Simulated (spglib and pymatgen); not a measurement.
Film: NaEuCu2F8, I422 (No. 97), a = b = 5.5298 Å, c = 10.3213 Å, α = β = γ = 90.00°.

Substrate: Cu, Fm-3m (No. 225), a = b = c = 3.5774 Å, α = β = γ = 90.00°; face (111).

Problem. Find a small coincidence cell for low-index faces of NaEuCu2F8 on Cu (111), and its misfit.

Solution. Several could match; the one computed here: lattice matching after Zur and McGill, cells up to 250 Å², about 3 % in length and 1 % in angle, strain as put on the film; geometry alone, chemistry at the interface ignored.

| film face | film meshes | substrate meshes | area (Å²) | side 1 (Å) | side 2 (Å) | angle (°) | strain 1 (%) | strain 2 (%) |
|---|---|---|---|---|---|---|---|---|
| (001) | 5 | 27 | 149.6 | 7.59 | 20.08 | 79.1 | -3.0 | +0.7 |
| (100) | 4 | 40 | 221.7 | 10.12 | 21.91 | 90.0 | -2.0 | -1.0 |
| (110) | 3 | 21 | 116.4 | 7.59 | 15.80 | 76.1 | -3.0 | -1.1 |
| (101) | 7 | 41 | 227.2 | 15.39 | 15.80 | 69.2 | +2.5 | -1.9 |

Cu: Structure: Materials Project mp-30, relaxed with DFT.

Coordinates from mp-1210237 of the Materials Project (computed, not measured). By spglib and pymatgen, symprec 0.01 Å.
